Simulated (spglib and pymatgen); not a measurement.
Space group Pm-3m (No. 221); a = b = c = 4.0953 Å, α = β = γ = 90.00°

```
atom  site  symmetry       x       y       z
----  ----  --------  ------  ------  ------
Hf      1a      m-3m  0.0000  0.0000  0.0000
B       1b      m-3m  0.5000  0.5000  0.5000
Rh      3c    4/mm.m  0.0000  0.5000  0.5000
```

Problem. Which lines does a powder of this crystal give with Cu Kα radiation (λ = 1.54184 Å)?

Solution. Simulated powder pattern, Cu Kα, λ = 1.54184 Å (kinematic, ideal powder, no thermal factors, no anomalous dispersion; the 30 strongest lines at most, above 1 %, up to 2θ = 90°):

```csv
2θ (°),d (Å),I/Imax (%),hkl
21.70,4.095,4.5,(100)
30.88,2.896,6.9,(110)
38.06,2.364,100,(111)
44.23,2.048,52,(200)
49.79,1.831,2.9,(210)
54.92,1.672,3.2,(211)
64.34,1.448,33,(220)
68.77,1.365,1.5,(221)+(300)
73.07,1.295,1.4,(310)
77.27,1.235,37,(311)
81.40,1.182,11,(222)
89.55,1.095,1.8,(321)
```

The structure is the DFT-relaxed one (GGA, GGA+U or r2SCAN) of Materials Project entry mp-1017578. By spglib and pymatgen, symprec 0.01 Å.
